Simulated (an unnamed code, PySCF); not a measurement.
Energy difference 2 R1 → P1 + P2, each structure at its B3LYP-D3(BJ)/def2-TZVP stationary point, reached from a drawn start (curvature not checked).
P1, I3Te (SMILES I[Te](I)I) (charge 0, multiplicity 2):
| atom | x (Å) | y (Å) | z (Å) |
|---|---|---|---|
| Te | -0.0016 | -0.0025 | -0.4676 |
| I | 2.7376 | -0.0084 | 0.1488 |
| I | -1.3565 | 2.3769 | 0.1523 |
| I | -1.3796 | -2.3660 | 0.1667 |
R1: I2Te (SMILES I[Te]I), charge 0, multiplicity 1.
P2, ITe (SMILES [Te]I) (charge 0, multiplicity 2):
```xyz
2

Te    -0.0091    -0.0183    -1.3394
I      0.0091     0.0183     1.3394
```

P less R. No zero-point or thermal terms; singlets are restricted closed shells; open shells are unrestricted; no spin–orbit coupling.

Cores are frozen in the correlated methods. In cc and def2 sets filled d and f shells under p-block atoms count as core.

The values were computed with the unnamed code; PySCF for the D3/D4 terms. Each number belongs to the level named beside it. Elements past Kr take the def2 small-core potentials, without spin–orbit coupling.

Total energies in hartree:

```tsv
structure	PBE/def2-TZVPP	B3LYP-D3(BJ)/def2-TZVPP	CCSD(T)/def2-TZVPP
P1	-1161.190992	-1161.608703	-1157.651264
R1	-863.474107	-863.788327	-860.834269
P2	-565.728215	-565.934100	-563.972560
```

Q: Work out the reaction energy at each level in kcal/mol (1 hartree = 627.50947 kcal/mol), and say how far PBE/def2-TZVPP lies from CCSD(T)/def2-TZVPP.

A: 
- PBE/def2-TZVPP: (-1161.190992) + (-565.728215) − 2 × (-863.474107) = 0.029007 hartree = 18.20 kcal/mol
- B3LYP-D3(BJ)/def2-TZVPP: (-1161.608703) + (-565.934100) − 2 × (-863.788327) = 0.033851 hartree = 21.24 kcal/mol
- CCSD(T)/def2-TZVPP: (-1157.651264) + (-563.972560) − 2 × (-860.834269) = 0.044714 hartree = 28.06 kcal/mol
PBE/def2-TZVPP less CCSD(T)/def2-TZVPP: -9.86 kcal/mol. CCSD(T)/def2-TZVPP is the level counted from, the highest shown, and no exact or measured value.
